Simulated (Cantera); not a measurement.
Input: 1 mol Si, 3.8 mol Br2, 80 mol N2, equilibrated at 310 Pa.

Cantera equilibrium calculation (NASA polynomials, part measured and part estimated; ideal gas, pure solids and liquids). Candidate condensed phases: Br2, Si, Si3N4; 13 gas species. The tables' values for SiBr3 are old estimates; treat these amounts as uncertain. Equilibrium is a limit: real reactors are often held back by kinetics, nucleation or transport.

x: gas mole fraction; nothing condenses.

```json
[
 {"T (K)": "1348", "x N2": "0.943", "x Br": "0.0452", "x SiBr2": "0.00147", "x SiBr4": "0.00966"},
 {"T (K)": "1373", "x N2": "0.940", "x Br": "0.0481", "x SiBr2": "…", "x SiBr4": "…"},
 {"T (K)": "1398", "x N2": "0.936", "x Br": "0.0517", "x SiBr2": "0.00456", "x SiBr4": "0.00613"},
 {"T (K)": "1423", "x N2": "0.933", "x Br": "0.0554", "x SiBr2": "…", "x SiBr4": "…"},
 {"T (K)": "1448", "x N2": "0.930", "x Br": "0.0587", "x SiBr2": "0.00815", "x SiBr4": "0.00252"},
 {"T (K)": "1473", "x N2": "0.927", "x Br": "0.0610", "x SiBr2": "0.00941", "x SiBr4": "0.00139"},
 {"T (K)": "1498", "x N2": "0.926", "x Br": "0.0625", "x SiBr2": "0.0102", "x SiBr4": "0.000718"},
 {"T (K)": "1523", "x N2": "0.925", "x Br": "0.0633", "x SiBr2": "0.0107", "x SiBr4": "0.000360"},
 {"T (K)": "1548", "x N2": "0.925", "x Br": "0.0638", "x SiBr2": "0.0110", "x SiBr4": "0.000179"}
]
```

Task: What belongs in the gaps?

Result: 
- 1423, x SiBr2: 0.00646
- 1423, x SiBr4: 0.00416
- 1373, x SiBr2: 0.00280
- 1373, x SiBr4: 0.00809
